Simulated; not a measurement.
# Ti2NOF MXene bilayer (like faces together) in a perpendicular field, part 2 of 4

Wanted: the out-of-plane response of the Ti2NOF MXene bilayer (like faces together). A positive field points along +c.

Plane-wave DFT, PBE-D4, built-in PAW (set soft_1); PAW set soft_1 (the session's first sound run).

So far. Step 2 (Relaxation): The lattice constant a goes from 3.029 to 2.984 Å.

### Step 3. Atoms held, field 0

A sawtooth potential applies the field, turning back in the middle of the vacuum. With the dipole correction the typed value is the field outside the slab. The induced dipole is small, so the SCF threshold is tight.

The cell differs from the one that the last finished run ended in (c 54.988 → 29.813 Å).

input.yaml

```yaml
crystal:
  lattice:
    - [2.9840997128, 0.0, 0.0]
    - [-1.4920498564, 2.5843061587, 0.0]
    - [0.0, 0.0, 29.8129510092]
  atoms:
    - { symbol: F, position: [0.3333333333, 0.6666666667, 0.3018822255] }
    - { symbol: Ti, position: [0.6666666667, 0.3333333333, 0.3445659555] }
    - { symbol: "N", position: [0.0, 0.0, 0.3822592866] }
    - { symbol: Ti, position: [0.3333333333, 0.6666666667, 0.4245514514] }
    - { symbol: O, position: [0.6666666667, 0.3333333333, 0.4562399744] }
    - { symbol: F, position: [0.6666666667, 0.3333333333, 0.6981177745] }
    - { symbol: Ti, position: [0.0, 0.0, 0.6554409055] }
    - { symbol: "N", position: [0.3333333333, 0.6666666667, 0.6177226643] }
    - { symbol: Ti, position: [0.6666666667, 0.3333333333, 0.5753825767] }
    - { symbol: O, position: [0.0, 0.0, 0.5438260675] }
kpoints:
  mp_grid: { grid: [18, 18, 1] }
  band_path:
    path: [[0, 0, 0], [0.5, 0, 0], [0.33333333, 0.33333333, 0], [0, 0, 0]]
    npoints: 16
hamiltonian:
  xc: pbe
  dispersion: d4
  pseudopotentials: { kind: paw, paw: { folder: soft_1 } }
scf:
  occupations: { method: fermi_dirac, width: 0.02585 }
  convergence: { dr2_threshold: 1.0e-10 }
efield:
  axis: 3
  dipole_correction: true
  ramp_position: 0.97
  ramp_width: 0.06
  amplitude: 0
output:
  dos: { projected: true, e_range: [-6, 5] }
  bader: true
  write_potential: true
  write_density: true
  volumetric_format: npy
  elf: true
```

Run with:

```sh
dft run input.yaml --threads 4 --pin off --max-ram 6144MiB --backend cpu --events-out ev --progress --plain --runs-dir out
```

Numbers of over 12 decimals in the logs are rounded to 6 here.

Output:

```text
[...]
Crystal: 10 atoms, lattice volume = 229.912 Å³
Basis set: ecut = 420 eV, 4371 PW (Γ)
Bands: 52, of which v1, the nominal top of the filled ones, is band 42 counted from 1 (41 counted from 0)
Symmetry: 6 space group operations
[...]
k-points: 37 of 324 (time reversal used)
[...]
SCF iter   1: F=—  HF=-13544.653445 eV  |F-HF|=—  |Δ(HF+E_count)|=         —  Δρ=1.26e-1  dr2=4.87e1  ethr=3.10e-3  p=0.000 e·Å  D=4.99e-9 V/Å  ΔV_dip=-0.00 eV  dr2_dipole=7.44e-4  V_vac-E_F(+/−)=7.52/7.52 eV  ⟨swp⟩=8.4  Hψ=9291  notcnv=0
efield: sawtooth ramp at fractional position 0.9700 (set: `efield.ramp_position`, or a place that a band, a saddle search or an elastic batch's reference lends), width 0.0600; the density the first Hamiltonian is built on has a dipole p = 0.000 e·Å; the dipole correction subtracts the counter field D = 4.99e-9 V/Å, which shifts the + side's vacuum level by -0.00 eV against the − side's; the planar-averaged density in the ramp window peaks in size at 2.3e-6 e/Å³
[...]
SCF iter   2: F=—  HF=-13538.245479 eV  |F-HF|=—  |Δ(HF+E_count)|=    6.41e0  Δρ=1.19e-1  dr2=3.01e1  ethr=3.10e-3  p=0.003 e·Å  D=2.67e-3 V/Å  ΔV_dip=-0.08 eV  dr2_dipole=2.17e-2  V_vac-E_F(+/−)=2.67/2.75 eV  ⟨swp⟩=5.3  Hψ=5606  notcnv=0  defer=78
[...]
SCF iter  14: F=-13533.881284 eV  HF=-13533.881284 eV  |F-HF|=6.00e-11  |Δ(HF+E_count)|=  2.86e-10  Δρ=9.64e-8  dr2=1.66e-11  ethr=1.00e-12  p=0.000 e·Å  D=3.35e-5 V/Å  ΔV_dip=-0.00 eV  dr2_dipole=1.15e-13  V_vac-E_F(+/−)=4.51/4.51 eV  ⟨swp⟩=14.7  Hψ=6771  notcnv=0
SCF 1 converged in 14 iterations: F = -13533.881284 eV  dr2 = 1.66e-11
[...]
NSCF: frozen V_eff on 49 k-points
efield: sawtooth ramp at fractional position 0.9700 (kept from the solve that this one continues, or follows in the run), width 0.0600; the density the first Hamiltonian is built on has a dipole p = 0.000 e·Å; the dipole correction subtracts the counter field D = 3.35e-5 V/Å, which shifts the + side's vacuum level by -0.00 eV against the − side's; the planar-averaged density in the ramp window peaks in size at 1.9e-6 e/Å³
[...]
SCF converged after 14 iterations
Free energy (F): -13533.881284 eV
[...]
Internal energy: -13533.872428 eV  (E = F + TS)
E sigma→0 (E₀):  -13533.876856 eV
Entropy (-TS):   -0.008856 eV (-0.886 meV/atom)
Fermi energy:    3.337911 eV
Dipole field:    D = 0.000033 V/Å  (p = 0.000042 e·Å, saw-weighted, corrected)
Work function:   Φ+ = 4.5060 eV   Φ− = 4.5070 eV
Levels:          The Fermi level and band energies are counted from a zero that moves with the ramp; work functions are not
[...]
--- Band table (eV; the first three rows and the last of 37) ---
  k-point 0: bands = [... 38 lower, -0.0067, 0.0165, 3.2786, 3.2786, 3.2833, 3.2833, 3.7231, 3.8258, ... 6 higher]
  k-point 1: bands = [... 38 lower, -0.0515, 0.1091, 3.2306, 3.2348, 3.3238, 3.3286, 3.7395, 3.8296, ... 6 higher]
  k-point 2: bands = [... 38 lower, -0.0780, 0.1665, 3.0999, 3.1059, 3.4525, 3.4570, 3.7699, 3.8197, ... 6 higher]
  k-point 36: bands = [... 38 lower, -0.3794, -0.2925, 3.7098, 3.7122, 3.9349, 3.9388, 4.2961, 4.3004, ... 6 higher]
--- Bader charges: 10 sites ---
  site symbol  charge [e]  shift [e]
     0      F     -0.7676     0.0002
     1     Ti      1.7180     0.0008
     2      N     -1.7764     0.0005
     3     Ti      1.9614     0.0023
     4      O     -1.1376     0.0028
     5      F     -0.7676     0.0002
     6     Ti      1.7180     0.0008
     7      N     -1.7758     0.0005
     8     Ti      1.9637     0.0024
     9      O     -1.1363     0.0029
  estimated error of the sums over rays = 7.0e-4 e
```

Run time: 48 s. Hardware: 4 threads of Arm Neoverse V1, shared host; peak memory 0.87 GiB; 3.1 min of CPU time.

The column dr2 measures how far the density is from self-consistency, as an energy; F and HF (Harris–Foulkes) agree once it is small.

Numbers from this step:

```
energy at zero smearing   : -13533.8769 eV
work function, upper face : 4.506 eV
dipole along the normal   : 4.20e-5 e·Å
```

Running mean over a fixed 2.5 Å (it still follows the layers) of the planar mean; the ramp of the sawtooth is left out. The electron's electrostatic potential energy less the Fermi level by z:

z (Å), electron's electrostatic potential energy less the Fermi level (eV) and a bar from the least value:
```
        4        4.5 ##############################
        5        4.5 ##############################
        6        4.5 ##############################
        7        4.4 ##############################
        8        1.2 ########################
        9       -5.0 ############
       10      -10.7 ##
       11      -11.4 
       12      -11.5 
       13       -9.6 ####
       14       -3.0 ################
       15        1.2 ########################
       16       -4.5 #############
       17      -10.4 ##
       18      -11.4 
       19      -11.3 
       20      -10.1 ###
       21       -3.6 ###############
       22        2.1 #########################
       23        4.4 ##############################
       24        4.5 ##############################
       25        4.5 ##############################
       26        4.5 ##############################
```

The density of states has structure finer than the step of the table below, so its rows give means over 0.25 eV, whole bins alone (the curve runs from -6 to 1.64 eV). Peaks (eV: height): -5.890: 19.1, -5.750: 16.7, -5.260: 22.8, -3.680: 20.0, -3.630: 18.4, 1.170: 21.0, 1.330: 24.8.

Density of states against energy, zero at the Fermi level; means over each step:

```
energy (eV)  density of states (states/eV a cell)
      -5.75                                  11.3
      -5.50                                  5.53
      -5.25                                  14.7
      -5.00                                  5.81
      -4.75                                  3.48
      -4.50                                  2.28
      -4.25                                  5.26
      -4.00                                  8.72
      -3.75                                  9.81
      -3.50                                  7.16
      -3.25                                  2.05
      -3.00                                     0
      -2.75                                     0
      -2.50                                     0
      -2.25                                     0
      -2.00                                     0
      -1.75                                     0
      -1.50                                     0
      -1.25                                     0
      -1.00                                  2.35
      -0.75                                  3.71
      -0.50                                  4.13
      -0.25                                  4.05
       0.00                                  4.21
       0.25                                  3.34
       0.50                                  4.38
       0.75                                  3.86
       1.00                                  4.15
       1.25                                  15.4
       1.50                                  12.4
```

Projected DOS per atom over height of the atomic layer and energy from the Fermi level. Layers: F Ti N Ti O O Ti N Ti F from below.

Values in states/eV, 22 rows by 10 columns, each cell a mean:
```
0.11 3.23 0.25 3.30 0.20 0.21 3.32 0.25 3.23 0.11
0.07 2.00 0.15 1.93 0.10 0.10 1.95 0.15 2.01 0.07
0.08 1.22 0.08 0.46 0.03 0.03 0.46 0.08 1.22 0.08
0.08 1.30 0.09 0.49 0.08 0.08 0.49 0.09 1.30 0.08
0.07 1.21 0.07 0.61 0.08 0.08 0.62 0.07 1.22 0.07
0.08 1.16 0.08 0.58 0.12 0.12 0.58 0.08 1.16 0.08
0.06 1.05 0.09 0.45 0.21 0.21 0.45 0.09 1.06 0.06
0.03 0.70 0.08 0.27 0.25 0.24 0.26 0.08 0.69 0.03
0.00 0.00 0.00 0.00 0.00 0.00 0.00 0.00 0.00 0.00
0.00 0.00 0.00 0.00 0.00 0.00 0.00 0.00 0.00 0.00
0.00 0.00 0.00 0.00 0.00 0.00 0.00 0.00 0.00 0.00
0.00 0.00 0.00 0.00 0.00 0.00 0.00 0.00 0.00 0.00
0.00 0.00 0.00 0.00 0.00 0.00 0.00 0.00 0.00 0.00
0.02 0.04 0.09 0.03 0.20 0.19 0.03 0.08 0.03 0.02
0.07 0.23 0.55 0.18 1.21 1.15 0.17 0.54 0.22 0.07
0.08 0.31 0.92 0.44 2.44 3.04 0.47 1.04 0.33 0.09
0.05 0.23 0.76 0.51 3.13 2.41 0.46 0.69 0.23 0.06
0.05 0.11 0.30 0.17 0.57 0.70 0.19 0.28 0.11 0.04
0.10 0.23 0.62 0.28 0.68 0.66 0.28 0.64 0.23 0.10
0.23 0.50 2.22 1.39 1.71 1.71 1.38 2.21 0.50 0.23
0.10 0.24 1.13 0.65 0.76 0.78 0.66 1.11 0.24 0.10
0.52 0.30 2.06 1.01 1.55 1.59 1.02 2.08 0.31 0.52
```
Columns: height of the atomic layer (Å) from 9 to 20.8 (not evenly spaced); rows upwards: energy from the Fermi level (eV) from -5.96 to 1.6.

Electronic bands along the path, in eV, zero at the Fermi level:

```csv
point,band 39,band 40,band 41,band 42,band 43,band 44,band 45,band 46
Γ,-3.34,-3.32,-0.06,-0.06,-0.05,-0.05,0.39,0.49
halfway,-3.52,-3.38,-0.73,-0.68,0.70,0.71,0.71,0.71
M,-3.92,-3.83,-1.07,-1.01,1.12,1.14,1.70,1.70
halfway,-3.67,-3.61,-0.56,-0.55,1.18,1.19,1.22,1.23
K,-3.72,-3.63,0.37,0.37,0.60,0.60,0.96,0.96
halfway,-3.45,-3.41,-0.28,-0.23,-0.10,-0.08,1.33,1.34
Γ,-3.34,-3.32,-0.06,-0.06,-0.05,-0.05,0.39,0.49
```

ELF in the ca plane at fractional y = 0.333, with atoms of Ti and O and F within 0.2 Å of it. It is the smooth field of the valence electrons, not physical close to the nuclei.

Ten even steps from '0' (0.00) to '9' (0.82), each cell a mean:
```
00000000000000011113662242115899610121255323
00000000000000000027887211148889930001788721
00000000000000000048778311159659930002887831
00000000000000000027886222148989820001688621
00000000000000012212442343114788500232244224
00000000000000136641114773111233101477411267
00000000000000247752136873121000001588631478
00000000000000135531113673111243100466311257
```
Columns run along c (16.0 Å, from fractional 0.10 to 0.63 of the cell), rows up along a (3.0 Å). Atoms in or near the plane, at fractional coordinates: Ti at (0.34, 0.67), O at (0.46, 0.67), Ti at (0.58, 0.67).

Electrostatic potential energy in the ca plane at fractional y = 0.333, with atoms of Ti and O and F within 0.2 Å of it. With pseudopotentials it is smooth inside the atoms' cores, unlike the true potential.

Values in eV, 5 rows by 16 columns, each cell a mean:
```
  8   8   8   8   8   7  -2 -30  -9   1  -9  -3   8  -2 -30  -7
  8   8   8   8   8   7  -7 -39 -18   3 -23 -19   8  -9 -40 -16
  8   8   8   8   8   7  -2 -30  -9   1  -9  -3   8  -2 -30  -7
  8   8   8   8   8   7   3  -2   1  -6  -6   6   8   4  -1   1
  8   8   8   8   8   7   3  -2   1  -6  -6   6   8   4  -1   1
```
Columns run along c (16.0 Å, from fractional 0.10 to 0.63 of the cell; values clipped at the 3rd and 97th percentile), rows up along a (3.0 Å). Atoms in or near the plane, at fractional coordinates: Ti at (0.34, 0.67), O at (0.46, 0.67), Ti at (0.58, 0.67).

Valence density in the ca plane at fractional y = 0.333, with atoms of Ti and O and F within 0.2 Å of it. It is the smooth field of the valence electrons, not physical close to the nuclei.

Ten steps, logarithmic in the rise over the least value, from '0' (0 e/Å³) to '9' (11 e/Å³), each cell a mean:
```
00000000000000000001123565322223454210012356
00000000000000000000126897422124787410012689
00000000000000000000127998521125898520002699
00000000000000000000125887422224676410012588
00000000000000000001123554332223444210012355
00000000000000000002222223333333221100123332
00000000000000000012332223343343211000123322
00000000000000000001222223333333322100123332
```
Columns run along c (16.0 Å, from fractional 0.05 to 0.59 of the cell), rows up along a (3.0 Å). Atoms in or near the plane, at fractional coordinates: Ti at (0.34, 0.67), O at (0.46, 0.67), Ti at (0.58, 0.67).

The work function of the upper face is 4.51 eV.

### Step 4. Single point, field 0.05 V/Å

Edit input.yaml of step 3 so:

```diff
@@ -33,6 +33,4 @@
   ramp_width: 0.06
-  amplitude: 0
+  amplitude: 0.05
 output:
-  dos: { projected: true, e_range: [-6, 5] }
-  bader: true
   write_potential: true
@@ -40,2 +38 @@
   volumetric_format: npy
-  elf: true
```

Output:

```text
[...]
Crystal: 10 atoms, lattice volume = 229.912 Å³
Basis set: ecut = 420 eV, 4371 PW (Γ)
Bands: 52, of which v1, the nominal top of the filled ones, is band 42 counted from 1 (41 counted from 0)
Symmetry: 6 space group operations
[...]
k-points: 37 of 324 (time reversal used)
[...]
k-point 0: bands = [... 38 lower, -0.0069, 0.0165, 3.2783, 3.2783, 3.2836, 3.2836, 3.7230, 3.8258, ... 6 higher]
  k-point 1: bands = [... 38 lower, -0.0517, 0.1091, 3.2302, 3.2352, 3.3235, 3.3288, 3.7394, 3.8296, ... 6 higher]
  k-point 2: bands = [... 38 lower, -0.0780, 0.1665, 3.0994, 3.1063, 3.4522, 3.4573, 3.7698, 3.8197, ... 6 higher]
  k-point 36: bands = [... 38 lower, -0.3791, -0.2927, 3.7104, 3.7115, 3.9338, 3.9398, 4.2949, 4.3016, ... 6 higher]
[key lines of the parts left out:]
SCF converged after 14 iterations
Free energy (F): -13533.881931 eV
Fermi energy:    3.337887 eV
Dipole field:    D = 0.020332 V/Å  (p = 0.025833 e·Å, saw-weighted, corrected)
```

It took 32 s on 4 threads; peak memory 0.8 GiB; 2.1 min of CPU time.

The dipole is 0.0258 e·Å.

### Step 5. Atoms held, field -0.05 V/Å

Edit input.yaml of step 4 so:

```diff
@@ -33,3 +33,3 @@
   ramp_width: 0.06
-  amplitude: 0.05
+  amplitude: -0.05
 output:
```

Output:

```text
[...]
Crystal: 10 atoms, lattice volume = 229.912 Å³
Basis set: ecut = 420 eV, 4371 PW (Γ)
Bands: 52, of which v1, the nominal top of the filled ones, is band 42 counted from 1 (41 counted from 0)
Symmetry: 6 space group operations
[...]
k-points: 37 of 324 (time reversal used)
[...]
k-point 0: bands = [... 38 lower, -0.0065, 0.0165, 3.2787, 3.2787, 3.2831, 3.2831, 3.7230, 3.8258, ... 6 higher]
  k-point 1: bands = [... 38 lower, -0.0513, 0.1091, 3.2308, 3.2345, 3.3240, 3.3283, 3.7394, 3.8296, ... 6 higher]
  k-point 2: bands = [... 38 lower, -0.0781, 0.1665, 3.1001, 3.1056, 3.4526, 3.4569, 3.7699, 3.8197, ... 6 higher]
  k-point 36: bands = [... 38 lower, -0.3797, -0.2924, 3.7080, 3.7139, 3.9359, 3.9377, 4.2972, 4.2991, ... 6 higher]
[key lines of the parts left out:]
SCF converged after 14 iterations
Free energy (F): -13533.881927 eV
Fermi energy:    3.337870 eV
Dipole field:    D = -0.020266 V/Å  (p = -0.025749 e·Å, saw-weighted, corrected)
```

Run time: 35 s. Hardware: 4 threads; peak memory 0.81 GiB; 2.2 min of CPU time.

The dipole is -0.0257 e·Å.

### Step 6. Single point, field 0.1 V/Å

Edit input.yaml of step 5 so:

```diff
@@ -31,5 +31,5 @@
   dipole_correction: true
-  ramp_position: 0.97
-  ramp_width: 0.06
-  amplitude: -0.05
+  ramp_position: 0.942
+  ramp_width: 0.1161
+  amplitude: 0.1
 output:
```

Output:

```text
[...]
Crystal: 10 atoms, lattice volume = 229.912 Å³
Basis set: ecut = 420 eV, 4371 PW (Γ)
Bands: 52, of which v1, the nominal top of the filled ones, is band 42 counted from 1 (41 counted from 0)
Symmetry: 6 space group operations
[...]
k-points: 37 of 324 (time reversal used)
[...]
k-point 0: bands = [... 38 lower, -0.0070, 0.0163, 3.2778, 3.2778, 3.2838, 3.2838, 3.7228, 3.8257, ... 6 higher]
  k-point 1: bands = [... 38 lower, -0.0518, 0.1089, 3.2295, 3.2355, 3.3230, 3.3290, 3.7392, 3.8295, ... 6 higher]
  k-point 2: bands = [... 38 lower, -0.0781, 0.1663, 3.0986, 3.1068, 3.4516, 3.4576, 3.7695, 3.8197, ... 6 higher]
  k-point 36: bands = [... 38 lower, -0.3790, -0.2930, 3.7085, 3.7131, 3.9326, 3.9407, 4.2935, 4.3026, ... 6 higher]
[key lines of the parts left out:]
SCF converged after 14 iterations
Free energy (F): -13533.883867 eV
Fermi energy:    3.337708 eV
Dipole field:    D = 0.040631 V/Å  (p = 0.051624 e·Å, saw-weighted, corrected)
```

The job ended after 32 s (4 threads; peak memory 0.81 GiB; 2.1 min of CPU time).

The dipole is 0.0516 e·Å.

### Step 7. Single point, field 0.2 V/Å

Edit input.yaml of step 6 so:

```diff
@@ -33,3 +33,3 @@
   ramp_width: 0.1161
-  amplitude: 0.1
+  amplitude: 0.2
 output:
```

Output:

```text
[...]
Crystal: 10 atoms, lattice volume = 229.912 Å³
Basis set: ecut = 420 eV, 4371 PW (Γ)
Bands: 52, of which v1, the nominal top of the filled ones, is band 42 counted from 1 (41 counted from 0)
Symmetry: 6 space group operations
[...]
k-points: 37 of 324 (time reversal used)
[...]
k-point 0: bands = [... 38 lower, -0.0070, 0.0160, 3.2766, 3.2766, 3.2841, 3.2841, 3.7221, 3.8255, ... 6 higher]
  k-point 1: bands = [... 38 lower, -0.0519, 0.1086, 3.2279, 3.2363, 3.3217, 3.3295, 3.7386, 3.8293, ... 6 higher]
  k-point 2: bands = [... 38 lower, -0.0785, 0.1660, 3.0966, 3.1079, 3.4501, 3.4582, 3.7687, 3.8196, ... 6 higher]
  k-point 36: bands = [... 38 lower, -0.3789, -0.2938, 3.7045, 3.7162, 3.9300, 3.9424, 4.2907, 4.3046, ... 6 higher]
[key lines of the parts left out:]
SCF converged after 14 iterations
Free energy (F): -13533.891609 eV
Fermi energy:    3.337241 eV
Dipole field:    D = 0.081230 V/Å  (p = 0.103208 e·Å, saw-weighted, corrected)
```

It took 32 s on 4 threads; peak memory 0.81 GiB; 2.1 min of CPU time.

The dipole is 0.103 e·Å.

### Step 8. Atoms held, field 0.3 V/Å

Edit input.yaml of step 7 so:

```diff
@@ -31,6 +31,8 @@
   dipole_correction: true
-  ramp_position: 0.942
-  ramp_width: 0.1161
-  amplitude: 0.2
+  ramp_position: 0.9396
+  ramp_width: 0.1209
+  amplitude: 0.3
 output:
+  dos: { projected: true, e_range: [-6, 5] }
+  bader: true
   write_potential: true
@@ -38 +40,2 @@
   volumetric_format: npy
+  elf: true
```

Output:

```text
[...]
Crystal: 10 atoms, lattice volume = 229.912 Å³
Basis set: ecut = 420 eV, 4371 PW (Γ)
Bands: 52, of which v1, the nominal top of the filled ones, is band 42 counted from 1 (41 counted from 0)
Symmetry: 6 space group operations
[...]
k-points: 37 of 324 (time reversal used)
[...]
--- Bader charges: 10 sites ---
  site symbol  charge [e]  shift [e]
     0      F     -0.7736     0.0002
     1     Ti      1.7112     0.0008
     2      N     -1.7765     0.0005
     3     Ti      1.9615     0.0023
     4      O     -1.1374     0.0028
     5      F     -0.7614     0.0002
     6     Ti      1.7247     0.0008
     7      N     -1.7756     0.0005
     8     Ti      1.9636     0.0024
     9      O     -1.1364     0.0029
  estimated error of the sums over rays = 6.6e-4 e
[key lines of the parts left out:]
SCF converged after 14 iterations
Free energy (F): -13533.904509 eV
Fermi energy:    3.336509 eV
Dipole field:    D = 0.121832 V/Å  (p = 0.154797 e·Å, saw-weighted, corrected)
```

Wall time 47 s (4 threads); peak memory 0.85 GiB.

The dipole is 0.155 e·Å.

(Continued in part 3 of 4.)

[Logs are printed without paths, hosts, clocks, repeated set-up lines and the standing remarks that a program may print on its own settings, such as how far it seeks lower states.]

[Hosts, paths, dates, database ids (printed as entryN), source tags and the programs' standing remarks are cut or masked in the printed files.]

[Maps of the electrostatic potential energy from the program leave out the sawtooth potential of an applied field or a dipole correction, so their vacuum need not be flat; planar profiles and work functions include it.]

[The density of states shown here was stored with 400 of the rows of the run's finer table, so its peaks can read low, often by over a quarter, or be missed, and its means over a window can be off by a tenth or more.]
